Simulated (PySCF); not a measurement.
Gas-phase reaction: 3 SiHF₂ + 4 SiCl₄ → 3 SiCl₃ + 3 SiCl₂F₂ + SiH₃Cl

Method: PySCF energies plus ideal-gas RRHO corrections (1 bar). † marks an energy on the PBE0/def2-TZVP geometry and frequencies; other levels use their own. CCSD(T) freezes the core. 6-31G* has spherical d functions here. Open shells (unrestricted): SiHF₂ (multiplicity 2), SiCl₃ (multiplicity 2); the rest are closed-shell singlets. B3LYP is the form with VWN-RPA correlation. SiHF₂: computed as isolated molecules; such fragments, hydroxides, amides, oligomers or adducts are transient or little studied in the gas. CCSD(T) isn't extrapolated to the basis-set limit; its ΔH°(298 K) is -90.5 kJ in def2-SVP and -101.4 kJ in def2-TZVPP. The harmonic model lacks anharmonicity and excited electronic states, which grow with temperature; levels with a mode under 35 cm⁻¹ are left out.

ΔH° and ΔS° at 298 K: B3LYP/6-31G* -168 kJ, 39 J/K; B3LYP/def2-TZVP† -118 kJ, 36 J/K; BLYP/def2-TZVP† -119 kJ, 36 J/K; CCSD(T)/def2-SVP† -91 kJ, 36 J/K; HF/6-31G* -162 kJ, 38 J/K.

### Question
With the heat capacities included, give log10 K (1 bar) at 500, 600, 1000, 1200, 2000 K from B3LYP/6-31G*, B3LYP/def2-TZVP†, BLYP/def2-TZVP†, CCSD(T)/def2-SVP†, HF/6-31G*.

### Answer
```
T (K)  B3LYP/6-31G*  B3LYP/def2-TZVP†  BLYP/def2-TZVP†  CCSD(T)/def2-SVP†  HF/6-31G*
-----  ------------  ----------------  ---------------  -----------------  ---------
500            19.6              14.2             14.3               11.3       18.9
600            16.6              12.1             12.2                9.7       16.1
1000           10.8               8.0              8.0                6.5       10.4
1200            9.3               6.9              7.0                5.7        9.0
2000            6.3               4.8              4.9                4.1        6.1
```
